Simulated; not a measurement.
Input and output of a self-consistent single point for K2SnHgSe4 (I-42m, 8 atoms in the cell) (unnamed code).

Level of theory: PBEsol, default PAW files made with PBE (plane waves; the unnamed code).

```xyz
8
Lattice="-4.0274 4.0274 3.4900 4.0274 -4.0274 3.4900 4.0274 4.0274 -3.4900" Properties=species:S:1:pos:R:3 pbc="T T T"
K      0.0000     4.0274     0.0000
K      4.0274     0.0000     0.0000
Sn     0.0000     0.0000     3.4900
Hg     0.0000     0.0000     0.0000
Se    -1.3791     1.3791     5.0996
Se     1.3791     1.3791     1.8804
Se     1.3791    -1.3791     5.0996
Se     2.6483     2.6483    -1.6096
```

Reference input (self-consistent single point, DFT, HSE06, plane waves, default PAW files made with PBE): basis.ecutwfc = 420 eV; kpoints.mp_grid.grid = 2 2 2; kpoints.mp_grid.shift = 0.5 0.5 0.5; hamiltonian.xc = hse06; hamiltonian.pseudopotentials = {kind: paw} (the program's default PAW files); scf.occupations.method = fixed. This run's input differs from it in these lines:

Input for the unnamed code:
```diff
@@ -20,3 +20,3 @@
 hamiltonian:
-  xc: hse06
+  xc: pbesol
   pseudopotentials: { kind: paw }
```

Output, abridged:

```
SCF iter   1: F=—  HF=-44352.417589 eV  |F-HF|=—  |Δ(HF+E_count)|=         —  Δρ=2.89e-3  dr2=2.40e-2  ethr=1.77e-3  ⟨swp⟩=5.0  Hψ=643  notcnv=0  defer=30
all-band conjugate gradients solve this SCF's bands
preconditioner: auto → Resta (q_TF=auto, 2.440 Å⁻¹)
SCF iter   2: F=—  HF=-44352.412107 eV  |F-HF|=—  |Δ(HF+E_count)|=   5.48e-3  Δρ=1.32e-3  dr2=4.14e-3  ethr=2.07e-5  ⟨swp⟩=3.0  Hψ=422  notcnv=0  defer=30
   [... lines left out ...]
SCF iter   4: F=—  HF=-44352.411767 eV  |F-HF|=—  |Δ(HF+E_count)|=   1.01e-4  Δρ=1.36e-4  dr2=4.40e-5  ethr=3.98e-7  ⟨swp⟩=2.0  Hψ=250  notcnv=0  defer=30
SCF iter   5: F=—  HF=-44352.411783 eV  |F-HF|=—  |Δ(HF+E_count)|=   1.62e-5  Δρ=3.15e-5  dr2=2.14e-6  ethr=3.79e-8  ⟨swp⟩=2.0  Hψ=270  notcnv=0  defer=24
SCF iter   6: F=—  HF=-44352.411784 eV  |F-HF|=—  |Δ(HF+E_count)|=   1.34e-6  Δρ=9.63e-6  dr2=2.11e-7  ethr=1.84e-9  ⟨swp⟩=2.0  Hψ=360  notcnv=0  defer=24
SCF iter   7: F=-44352.411784 eV  HF=-44352.411784 eV  |F-HF|=1.16e-10  |Δ(HF+E_count)|=   1.44e-7  Δρ=2.10e-6  dr2=1.03e-8  ethr=8.62e-11  ⟨swp⟩=14.7  Hψ=1168  notcnv=0
SCF 1 converged in 7 iterations: F = -44352.411784 eV  dr2 = 1.03e-8
Free energy (F): -44352.411784 eV
Internal energy: -44352.411784 eV  (E = F + TS)
E sigma→0 (E₀):  -44352.411784 eV
Fermi energy:    6.222727 eV
--- Forces (eV/Å), atoms counted from 1 ---
  atom   1  K      0.00000000     0.00000000     0.00000000
  atom   2  K      0.00000000     0.00000000     0.00000000
  atom   3  Sn    -0.00000000     0.00000000     0.00000000
  atom   4  Hg    -0.00000000     0.00000000    -0.00000000
  atom   5  Se    -0.17280455     0.17280455     0.18338586
  atom   6  Se     0.17280455     0.17280455    -0.18338586
  atom   7  Se     0.17280455    -0.17280455     0.18338586
  atom   8  Se    -0.17280455    -0.17280455    -0.18338586
--- Stress (GPa, compression-positive) ---
        0.146181       0.000000       0.000000
        0.000000       0.146181      -0.000000
        0.000000      -0.000000       0.862396
  P = ⅓ Tr σ = 0.3849 GPa (3.849 kbar)
  The stress holds the Pulay correction. Without it, at fixed plane waves, as pw.x and ABINIT print it: P = 0.3640 GPa
```

The run converged in 7 iterations. Against the reference run the pressure goes from 1.27 to 0.38 GPa, the largest force goes from 0.132 to 0.306 eV/Å and the gap on the mesh goes from 2.928 to 1.961 eV.

The starting cell comes from a database of computed structures (which also holds hypothetical and non-ambient phases and stackings), without a prior relaxation at this level. Its lattice was rescaled by a random factor within 2.5 % of one. Spin-orbit coupling is off. The unnamed code's pressure includes its estimate of the finite-basis (Pulay) stress. The shifted mesh does not hold Γ, so a gap read on it misses any band edge there.
